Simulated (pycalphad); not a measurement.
CALPHAD calculation (pycalphad, COST 507 light-alloy database (1999)), 1 atm. No gas phase is included, though pure Al would boil below 2777 °C. The data set is of 1999 and partly superseded. Diffusion is slow at the low end, where real alloys seldom reach equilibrium.

Task: How does the equilibrium phase assembly of Al-69.15W (wt.%) change on cooling from 2777 °C to 227 °C?

Result: 
```
T (°C)       phases above     phases below
--------  ---------------  ---------------
1697.1             liquid     bcc + liquid
1653 ± 1     bcc + liquid    AL2W + liquid
1433.7      AL2W + liquid   AL7W3 + liquid
1375.0     AL7W3 + liquid  AL77W23 + AL7W3
1306.9    AL77W23 + AL7W3    AL77W23 + bcc
1297.9      AL77W23 + bcc       AL4W + bcc
```
Changes were sought between steps of 50 K, so a narrower field can be missed.

Database names, with the compositions (at.%) that they take in these runs: AL2W: Al 67 W 33; AL7W3: Al 70 W 30; AL77W23: Al 77 W 23; AL4W: Al 80 W 20.
